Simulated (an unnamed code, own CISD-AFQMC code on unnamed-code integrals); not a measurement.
H2B, SMILES `[BH2-]` (near-degenerate singlet) (charge -1, multiplicity 1). This singlet lies within 0.05 eV of the relaxed triplet at the level composite: frozen-core CCSD(T) with HF/aug-cc-pV5Z and the correlation energy extrapolated as X^-3 from aug-cc-pVQZ and aug-cc-pV5Z, plus phaseless AFQMC minus CCSD(T) in aug-cc-pVTZ // PBE0-D3(BJ)/def2-TZVPD (unnamed code).

Z-matrix (Å, degrees):
```
B
H 1 1.2473
H 1 1.2473 2 101.98
```
Charge -1, spin multiplicity 1.

Frozen-core correlation energies in aug-cc-pVTZ at a geometry from PBE0-D3(BJ)/def2-TZVPD, on an HF energy of -25.72048 Ha (<S^2> = 0.00, restricted and unstable towards unrestricted orbitals). Wave-function levels are from the unnamed code, the walk from an own CISD-AFQMC code on the unnamed code integrals (time step 0.005/Ha, trial state from CCSD amplitudes, largest double 0.08).

| level | correlation energy (mHa) |
|---|---|
| MP2 | -123.2 |
| CCSD | -145.6 |
| CCSD(T) | -150.9 |
| CCSDT(Q) | -152.0 |

What correlation energy does phaseless AFQMC give, and where does it lie among these levels?

-151.6 ± 0.2 mHa (one standard error). AFQMC minus each level: MP2 -28.5 mHa, CCSD -6.0 mHa, CCSD(T) -0.8 mHa, CCSDT(Q) +0.4 mHa.
